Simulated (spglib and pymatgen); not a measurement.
## LaNd(CoO3)2: a form to analyse

This cell was written in a non-standard basis with a shifted origin.

```
CELL_PARAMETERS angstrom
      0.00000     0.00000     5.49601
      7.78900     0.00000     0.00000
      0.00000     5.45968     0.00000
ATOMIC_POSITIONS crystal
  Co 0.63053 0.04815 0.91181
  Co 0.63053 0.55239 0.91181
  Co 0.13053 0.04815 0.40999
  Co 0.13053 0.55239 0.40999
  La 0.10211 0.30027 0.91450
  La 0.60211 0.30027 0.40730
  Nd 0.16969 0.80027 0.90377
  Nd 0.66969 0.80027 0.41803
  O  0.41664 0.58907 0.62454
  O  0.91664 0.01147 0.69726
  O  0.34054 0.08087 0.12136
  O  0.41664 0.01147 0.62454
  O  0.84054 0.51967 0.20044
  O  0.91664 0.58907 0.69726
  O  0.61718 0.80027 0.98174
  O  0.63948 0.30027 0.84971
  O  0.84054 0.08087 0.20044
  O  0.13948 0.30027 0.47209
  O  0.34054 0.51967 0.12136
  O  0.11718 0.80027 0.34006
```

### Question
Determine the space group and list the independent atoms.

### Answer
Orthorhombic, point group mm2, Pearson symbol oP20; the primitive cell holds 20 atoms. Sites, in one of the equivalent choices of origin:

Space group Pmc2₁ (No. 26); a = 7.7890 Å, b = 5.4597 Å, c = 5.4960 Å, α = 90.00°, β = 90.00°, γ = 90.00°

```
atom  site  symmetry       x       y       z
----  ----  --------  ------  ------  ------
La      2b       m..  0.5000  0.2464  0.4717
Nd      2a       m..  0.0000  0.7429  0.0393
Co      4c         1  0.2479  0.2491  0.0001
O       4c         1  0.2112  0.4636  0.2862
O       4c         1  0.2806  0.0395  0.7102
O       2a       m..  0.0000  0.1792  0.9868
O       2b       m..  0.5000  0.3112  0.0091
```

Coordinates from mp-1222992 of the Materials Project (computed, not measured). Worked out with spglib and pymatgen to 0.01 Å.
